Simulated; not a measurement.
# Do energy and pressure agree? Two volumes of SrO (I4mm, 2 atoms in the cell)

```
SrO
1.0
    0.00000     2.56710     2.56710
    2.56710     0.00000     2.56710
    2.56710     2.56710     0.00000
Sr O
1 1
Direct
  0.00974   0.00974   0.99026
  0.50000   0.50000   0.50000
```

Level of theory: PBEsol, PAW files made with PBE (plane waves).

Settings: basis.ecutwfc = 1010 eV; kpoints.mp_grid.grid = 8 8 8; hamiltonian.xc = pbesol; hamiltonian.pseudopotentials = {kind: paw} (the program's default PAW files); scf.occupations.method = fermi_dirac; scf.occupations.width = 0.05 eV. This cutoff ends a ladder whose last two steps agree within 1 meV/atom.

The second cell is the first with its lattice scaled by 0.98, at the same fractional positions.

The starting cell has typed, rounded lattice constants, without a prior relaxation at this level. Its lattice was rescaled by up to half a per cent. One atom was moved a little off its site on purpose. The program's pressure includes its estimate of the finite-basis (Pulay) stress.

| cell | volume (Å³/atom) | pressure (GPa) | F less the first cell's (meV/atom) |
|---|---|---|---|
| first | 16.9172 | -0.57 | 0.00 |
| second | 15.9223 | 5.77 | ? |

### Question
Estimate the energy of the second cell from the pressures, and the bulk modulus between the two volumes.

### Answer
With P = −dF/dV, the trapezoid gives ΔF ≈ −(P₁ + P₂)/2 · ΔV = −(2.600 GPa) · (-0.9949 Å³) = 16.15 meV/atom (1 eV/Å³ = 160.22 GPa). The modulus at fixed fractional positions is B = −ΔP/Δln V = 105 GPa, a mean over the interval. P(V) is curved, so the trapezoid lies high by about |ΔV|³·B·(1 + B′)/(12·V̄²) = 0.99 meV/atom for an assumed B′ = 4, which leaves 15.16 meV/atom. The runs gave 15.07 meV/atom, a miss of 0.09 meV/atom. Cases were kept where this miss is small, so the page shows the method and is no test of it.

Left out of this page: 15 runs of the series outside the window shown, repeating another row's setting, or not comparable.

Keys are those of the program.
